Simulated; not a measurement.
## Cost against accuracy: scf.convergence.dr2_threshold for the (001) slab of SnTe (cut from a parent of space group no. 225; 8 atoms in the cell)

Cell: a = 4.5730 Å, b = 6.4672 Å, c = 19.5574 Å, α = 90.00°, β = 90.00°, γ = 135.00°.

Method: PBE, PAW files (plane waves).

Base settings: kpoints.mp_grid.grid = 5 5 1; hamiltonian.xc = pbe; hamiltonian.pseudopotentials = {kind: paw} (an earlier, softer set of the program's PAW files); scf.occupations.method = cold; scf.occupations.width = 0.136 eV; efield.axis = 3; efield.dipole_correction = true.

Misses are taken against the tightest run, 1e-12 eV (width narrowed by the program to 0.0935 eV), which need not be fully converged itself. The energy is the free energy per atom.

The count of work is k-points × plane waves × bands × iterations; it is no time, and leaves out set-up, grids and terms that scale otherwise. 

The starting cell comes from a database of computed structures (which also holds hypothetical and non-ambient phases and stackings), without a prior relaxation at this level. The slab is cut from that crystal, and its faces are unrelaxed. Its lattice was rescaled in the plane by a random factor within 2.5 % of one. Spin polarisation is off, though cut faces can carry moments; a gap of a slab can lie between surface states.

| scf.convergence.dr2_threshold | energy less reference (meV/atom) | largest difference in the force on any atom (eV/Å) | count of work / reference |
|---|---|---|---|
| 0.1 eV (width narrowed by the program to 0.0934 eV) | 5.34 | 0.059 | 0.20 |
| 0.01 eV (width narrowed by the program to 0.0938 eV) | 0.02 | 0.005 | 0.32 |
| 0.001 eV (width narrowed by the program to 0.0935 eV) | 0.06 | 0.007 | 0.36 |
| 0.0001 eV (width narrowed by the program to 0.0935 eV) | 0.00 | 0.001 | 0.40 |
| 1e-05 eV (width narrowed by the program to 0.0935 eV) | 0.00 | 0.000 | 0.44 |
| 1e-06 eV (width narrowed by the program to 0.0935 eV) | 0.00 | 0.000 | 0.48 |
| 1e-08 eV (width narrowed by the program to 0.0935 eV) | 0.00 | 0.000 | 0.56 |
| 1e-10 eV (width narrowed by the program to 0.0935 eV) | 0.00 | 0.000 | 0.76 |
| 1e-12 eV (width narrowed by the program to 0.0935 eV) | 0.00 | 0.000 | 1.0 |

Coarsest setting among those run that, with all tighter ones, holds the energy within 2 meV/atom of the reference: 0.01 eV (width narrowed by the program to 0.0938 eV), off by 0.02 meV/atom; it needs 0.32 of the reference's count of work.

The step from 0.1 eV (width narrowed by the program to 0.0934 eV) to 1e-06 eV (width narrowed by the program to 0.0935 eV): it takes the miss in the energy from 5.3 to 0.00 meV/atom, for 2.4 times the count of work.

Keys are those of the program.
